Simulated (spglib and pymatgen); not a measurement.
Simulated powder pattern, Co Kα, λ = 1.79026 Å (kinematic, ideal powder, no thermal factors, no anomalous dispersion; the 14 strongest lines at most, above 1 %, up to 2θ = 90°):

```json
[
 {"2θ (°)": "20.47", "I/Imax (%)": "100"},
 {"2θ (°)": "21.78", "I/Imax (%)": "73"},
 {"2θ (°)": "29.49", "I/Imax (%)": "23"},
 {"2θ (°)": "29.49", "I/Imax (%)": "14"},
 {"2θ (°)": "31.41", "I/Imax (%)": "20"},
 {"2θ (°)": "34.42", "I/Imax (%)": "22"},
 {"2θ (°)": "34.85", "I/Imax (%)": "31"},
 {"2θ (°)": "35.09", "I/Imax (%)": "28"},
 {"2θ (°)": "36.88", "I/Imax (%)": "22"},
 {"2θ (°)": "41.64", "I/Imax (%)": "20"},
 {"2θ (°)": "41.92", "I/Imax (%)": "29"},
 {"2θ (°)": "42.90", "I/Imax (%)": "15"},
 {"2θ (°)": "44.39", "I/Imax (%)": "24"},
 {"2θ (°)": "51.38", "I/Imax (%)": "26"}
]
```

**Question.** Which structure gives this pattern?
A. K3W2(O2F3)2, C2/c (No. 15), a = 11.3153 Å, b = 11.6646 Å, c = 8.3450 Å, α = γ = 90.00°, β = 114.49°
B. K2CrOF5, C2/c (No. 15), a = 9.6892 Å, b = 7.7727 Å, c = 8.3028 Å, α = γ = 90.00°, β = 95.84°
C. KVOF3, C2/m (No. 12), a = 13.8765 Å, b = 7.6998 Å, c = 7.3628 Å, α = γ = 90.00°, β = 104.78°
D. K2CrH2F8, P2₁/c (No. 14), a = 5.3486 Å, b = 8.1012 Å, c = 8.4266 Å, α = γ = 90.00°, β = 92.67°

**Answer.** B, K2CrOF5, C2/c (No. 15), a = 9.6892 Å, b = 7.7727 Å, c = 8.3028 Å, α = γ = 90.00°, β = 95.84°

Other candidates: K2CrH2F8, DFT-relaxed, Materials Project mp-866709; K3W2(O2F3)2, DFT-relaxed, Materials Project mp-1224236; KVOF3, DFT-relaxed, Materials Project mp-1192089.

Coordinates from mp-1105719 of the Materials Project (computed, not measured). Worked out with spglib and pymatgen to 0.01 Å.
